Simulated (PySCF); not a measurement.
Gas-phase reaction: 3 SiH2 + 4 Cl = 2 SiHCl2 + SiH4

Computed with PySCF and rigid-rotor harmonic-oscillator thermochemistry at 1 bar. † marks an energy on the PBE0/def2-TZVP geometry and frequencies. CCSD(T) freezes the core. Open shells (unrestricted): Cl (multiplicity 2), SiHCl2 (multiplicity 2); the rest are closed-shell singlets. Spin-orbit splitting is ignored; it lowers the true energy and changes the entropy of Cl. SiHCl2: computed as isolated molecules; such fragments, hydroxides, amides, oligomers or adducts are transient or little studied in the gas. CCSD(T) isn't extrapolated to the basis-set limit.

ωB97M-V/def2-TZVP† gives ΔH°(298 K) = -1560 kJ.

Task: What do CCSD(T)/def2-TZVPP†, PBE0/def2-SVP†, PBE0/def2-QZVP† give?

Result: CCSD(T)/def2-TZVPP†: -1501 kJ; PBE0/def2-SVP†: -1570 kJ; PBE0/def2-QZVP†: -1610 kJ. For scale, ΔH°(298 K) is -1560 kJ at this level, -1586 kJ at ωB97X-V/def2-TZVP†, and runs from -1823 to -1208 kJ over the 20 levels computed.
